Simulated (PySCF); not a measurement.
BeF, charge +1, singlet, geometry from GFN2-xTB (such geometries of metal compounds can be far from the true shape); B3LYP5/aug-cc-pVDZ in PySCF.

The PySCF input:
```python
from pyscf import gto, scf, dft

mol = gto.Mole()
mol.atom = '''
    Be   -0.00000000   -0.00000000   -0.90939851
    F     0.00000000    0.00000000    0.40417712
'''
mol.basis = 'aug-cc-pvdz'
mol.charge = 1
mol.verbose = 4
mol.build()

mf = dft.RKS(mol)
mf.xc = 'b3lyp5'
mf.kernel()
```

Write the output that PySCF gives for this input, abridged.


```
PySCF version 2.14.0

[INPUT] verbose = 4
[INPUT] num. atoms = 2
[INPUT] num. electrons = 12
[INPUT] charge = 1
[INPUT] spin (= nelec alpha-beta = 2S) = 0
[INPUT] symmetry False subgroup None
[INPUT] Mole.unit = angstrom
[INPUT] Symbol           X                Y                Z      unit          X                Y                Z       unit  Magmom
[INPUT]  1 Be     0.000000000000   0.000000000000  -0.909398510000 AA    0.000000000000   0.000000000000  -1.718514121988 Bohr   0.0
[INPUT]  2 F      0.000000000000   0.000000000000   0.404177120000 AA    0.000000000000   0.000000000000   0.763784062615 Bohr   0.0

nuclear repulsion = 14.5026895734355
number of shells = 16
number of NR pGTOs = 70
number of NR cGTOs = 46
basis = aug-cc-pvdz
ecp = {}

******** <class 'pyscf.dft.rks.RKS'> ********
method = RKS
initial guess = minao
damping factor = 0
level_shift factor = 0
DIIS = <class 'pyscf.scf.diis.CDIIS'>
diis_start_cycle = 1
diis_space = 8
diis_damp = 0
SCF conv_tol = 1e-09
SCF conv_tol_grad = None
SCF max_cycles = 50
direct_scf = True
direct_scf_tol = 1e-13
XC library pyscf.dft.libxc version 7.1.2
    S. Lehtola, C. Steigemann, M. J. T. Oliveira, and M. A. L. Marques,  SoftwareX 7, 1–5 (2018)
XC functionals = b3lyp5
    P. A. M. Dirac,  Math. Proc. Cambridge Philos. Soc. 26, 376 (1930)
    F. Bloch,  Z. Phys. 57, 545 (1929)
    A. D. Becke,  Phys. Rev. A 38, 3098 (1988)
    C. Lee, W. Yang, and R. G. Parr,  Phys. Rev. B 37, 785 (1988)
    B. Miehlich, A. Savin, H. Stoll, and H. Preuss,  Chem. Phys. Lett. 157, 200 (1989)
    S. H. Vosko, L. Wilk, and M. Nusair,  Can. J. Phys. 58, 1200 (1980)
radial grids:
    Treutler-Ahlrichs [JCP 102, 346 (1995); DOI:10.1063/1.469408] (M4) radial grids

becke partition: Becke, JCP 88, 2547 (1988); DOI:10.1063/1.454033
pruning grids: <function nwchem_prune>
grids dens level: 3
symmetrized grids: False
atomic radii adjust function: <function treutler_atomic_radii_adjust>
small_rho_cutoff = 0
Set gradient conv threshold to 3.16228e-05
Initial guess from minao.
tot grids = 27984
init E= -114.630538419477
  HOMO = -0.56152509148156  LUMO = -0.177817552841668  gap/eV = 10.44121
cycle= 1 E= -114.167076038001  delta_E= 0.463  |g|= 0.592  |ddm|= 1.58
  HOMO = -0.551659296946559  LUMO = -0.453948510763812  gap/eV = 2.65885
cycle= 2 E= -113.89557021393  delta_E= 0.272  |g|= 1.42  |ddm|= 1.23
  HOMO = -0.705177916252762  LUMO = -0.436352419343705  gap/eV = 7.31511
cycle= 3 E= -114.2389820644  delta_E= -0.343  |g|= 0.0172  |ddm|= 0.769
  HOMO = -0.699497243209278  LUMO = -0.431641351967982  gap/eV = 7.28873
cycle= 4 E= -114.239029573392  delta_E= -4.75e-05  |g|= 0.00669  |ddm|= 0.0262
  HOMO = -0.700768201208434  LUMO = -0.431636052305332  gap/eV = 7.32346
cycle= 5 E= -114.239036153723  delta_E= -6.58e-06  |g|= 0.00128  |ddm|= 0.0031
  HOMO = -0.700980768282298  LUMO = -0.43143880159908  gap/eV = 7.33461
cycle= 6 E= -114.23903649589  delta_E= -3.42e-07  |g|= 5.86e-05  |ddm|= 0.0011
  HOMO = -0.700963743133823  LUMO = -0.4314310667237  gap/eV = 7.33436
cycle= 7 E= -114.239036497208  delta_E= -1.32e-09  |g|= 4.64e-06  |ddm|= 0.000108
  HOMO = -0.700963251529501  LUMO = -0.431432086937048  gap/eV = 7.33432
cycle= 8 E= -114.239036497217  delta_E= -8.87e-12  |g|= 4.89e-07  |ddm|= 9.69e-06
  HOMO = -0.700963467381854  LUMO = -0.431432017893689  gap/eV = 7.33432
Extra cycle  E= -114.239036497217  delta_E= 2.56e-13  |g|= 8.96e-07  |ddm|= 9.75e-07
converged SCF energy = -114.239036497217
```
